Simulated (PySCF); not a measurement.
C4H7FO, SMILES O[C@H]1C[C@@H](F)C1.

Coordinates come from a PBE0-D3(BJ)/def2-SVP optimisation. The structure was generated by enumeration; whether it is a known compound was not checked. The values are those of a single conformer.

Two levels are set side by side: PBE/def2-TZVP (PySCF) and HF/def2-TZVP (PySCF). Same geometry, gas phase. Differences are taken from unrounded values.

```csv
quantity,PBE
orbital gap (eV),6.25
highest occupied level (eV),-6.26
lowest empty level (eV),-0.01
dipole moment (D),2.52
mean polarisability (bohr³),52.2
```

These are the PBE values. What does HF give? (An estimate is asked for; the answer gives what the named calculation found.)


```json
[
 {"quantity": "orbital gap (eV)", "HF": "15.24", "PBE minus HF": "-9.00"},
 {"quantity": "highest occupied level (eV)", "HF": "-11.75", "PBE minus HF": "5.49"},
 {"quantity": "lowest empty level (eV)", "HF": "3.50", "PBE minus HF": "-3.51"},
 {"quantity": "dipole moment (D)", "HF": "2.90", "PBE minus HF": "-0.38"},
 {"quantity": "mean polarisability (bohr³)", "HF": "47.1", "PBE minus HF": "5.1"}
]
```

PBE's occupied levels lie high since its potential decays too fast outside the molecule; exact exchange lowers them and widens the gap. PBE's more diffuse valence density responds more strongly to a field. Differences between two approximate levels are no errors against the true value.

Rough cost on one machine, each run with all the roots and properties that it gave: HF against PBE about 1/3.
